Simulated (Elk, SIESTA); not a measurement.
A SIESTA input for a self-consistent single point of CdPd (P1, 2 atoms in the cell) (DFT, LDA PW92, numerical atomic orbitals DZP, PseudoDojo LDA standard norm-conserving potentials (rewritten from UPF to PSML)):

```
# files in the folder: Cd.psml Pd.psml (PseudoDojo LDA standard)
SystemName  CdPd
SystemLabel cdpd

NumberOfAtoms                2
NumberOfSpecies              2
%block ChemicalSpeciesLabel
  1 48 Cd
  2 46 Pd
%endblock ChemicalSpeciesLabel
LatticeConstant              1.0 Ang
%block LatticeVectors
     2.976515000    0.000000000    0.000000000
     0.000000000    2.976515000    0.000000000
     0.000000000    0.000000000    3.619620000
%endblock LatticeVectors
AtomicCoordinatesFormat      Fractional
%block AtomicCoordinatesAndAtomicSpecies
    -0.010896000    0.008401000   -0.000420000  1
     0.510896000    0.491599000    0.500420000  2
%endblock AtomicCoordinatesAndAtomicSpecies

XC.functional                LDA
XC.authors                   PW92
PAO.BasisSize                DZP
PAO.EnergyShift              0.01 Ry
MeshCutoff                   350 Ry
%block kgrid.MonkhorstPack
    9   0   0  0.0
    0   9   0  0.0
    0   0   8  0.0
%endblock kgrid.MonkhorstPack
OccupationFunction           FD
ElectronicTemperature        1160.45 K

MaxSCFIterations             150
SCF.Mixer.Method             Pulay
SCF.Mixer.Weight             0.2
SCF.Mixer.History            6
SCF.DM.Tolerance             1.0E-05
Diag.ParallelOverK           true
WriteForces                  true
Charge.Mulliken              end
```

Q: Translate this input to Elk.

A: This is the input that was run; spellings and numerical settings could be chosen otherwise.

```
tasks
  0

rgkmax
  7.5

gmaxvr
  14.0

nxlo
  2

lorbcnd
  .true.

lmaxi
  3

swidth
  0.00367493

maxscl
  100

scale
  5.624798156

avec
    1.0000000000    0.0000000000    0.0000000000
    0.0000000000    1.0000000000    0.0000000000
    0.0000000000    0.0000000000    1.2160597208

sppath
  './'

atoms
  2
  'Cd.in'
  1
  -0.0108960000  0.0084010000  -0.0004200000    0.0 0.0 0.0
  'Pd.in'
  1
  0.5108960000  0.4915990000  0.5004200000    0.0 0.0 0.0

ngridk
  9 9 8
```

Basis settings and potentials, where a program has them, do not carry over. This input uses DFT, LDA (PW92), all-electron FP-LAPW, Elk's shipped species files, APW+lo basis with extra local orbitals. LDA parametrisations can differ slightly between programs.

The starting cell comes from a database of computed structures (which also holds hypothetical and non-ambient phases and stackings), without a prior relaxation at this level. Its atoms were displaced at random from the sites of space group no. 123. For this run, on top of that: lattice scaled by 0.98.
